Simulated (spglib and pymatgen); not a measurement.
Space group Ibam (No. 72); a = 6.007 Å, b = 11.339 Å, c = 13.747 Å, α = β = γ = 90.00°

| atom | site | symmetry | x | y | z |
|---|---|---|---|---|---|
| Rb | 8j | ..m | 0.2377 | 0.1204 | 0.0000 |
| Mn | 4b | 222 | 0.0000 | 0.5000 | 0.2500 |
| Mn | 8g | .2. | 0.0000 | 0.2226 | 0.2500 |
| S | 16k | 1 | 0.2179 | 0.3656 | 0.1489 |

Generate every atomic position in the conventional cell.

36 atoms, in fractional coordinates:

| atom | x | y | z |
|---|---|---|---|
| Rb | 0.2377 | 0.1204 | 0.0000 |
| Rb | 0.2377 | 0.8796 | 0.5000 |
| Rb | 0.2623 | 0.3796 | 0.5000 |
| Rb | 0.2623 | 0.6204 | 0.0000 |
| Rb | 0.7377 | 0.3796 | 0.0000 |
| Rb | 0.7377 | 0.6204 | 0.5000 |
| Rb | 0.7623 | 0.1204 | 0.5000 |
| Rb | 0.7623 | 0.8796 | 0.0000 |
| Mn | 0.0000 | 0.5000 | 0.2500 |
| Mn | 0.0000 | 0.5000 | 0.7500 |
| Mn | 0.5000 | 0.0000 | 0.2500 |
| Mn | 0.5000 | 0.0000 | 0.7500 |
| Mn | 0.0000 | 0.2226 | 0.2500 |
| Mn | 0.0000 | 0.2226 | 0.7500 |
| Mn | 0.0000 | 0.7774 | 0.2500 |
| Mn | 0.0000 | 0.7774 | 0.7500 |
| Mn | 0.5000 | 0.2774 | 0.2500 |
| Mn | 0.5000 | 0.2774 | 0.7500 |
| Mn | 0.5000 | 0.7226 | 0.2500 |
| Mn | 0.5000 | 0.7226 | 0.7500 |
| S | 0.2179 | 0.3656 | 0.1489 |
| S | 0.2179 | 0.3656 | 0.8511 |
| S | 0.2179 | 0.6344 | 0.3511 |
| S | 0.2179 | 0.6344 | 0.6489 |
| S | 0.2821 | 0.1344 | 0.3511 |
| S | 0.2821 | 0.1344 | 0.6489 |
| S | 0.2821 | 0.8656 | 0.1489 |
| S | 0.2821 | 0.8656 | 0.8511 |
| S | 0.7179 | 0.1344 | 0.1489 |
| S | 0.7179 | 0.1344 | 0.8511 |
| S | 0.7179 | 0.8656 | 0.3511 |
| S | 0.7179 | 0.8656 | 0.6489 |
| S | 0.7821 | 0.3656 | 0.3511 |
| S | 0.7821 | 0.3656 | 0.6489 |
| S | 0.7821 | 0.6344 | 0.1489 |
| S | 0.7821 | 0.6344 | 0.8511 |

Structure: Materials Project mp-1105776, relaxed with DFT. Analysis: spglib and pymatgen, 0.01 Å.
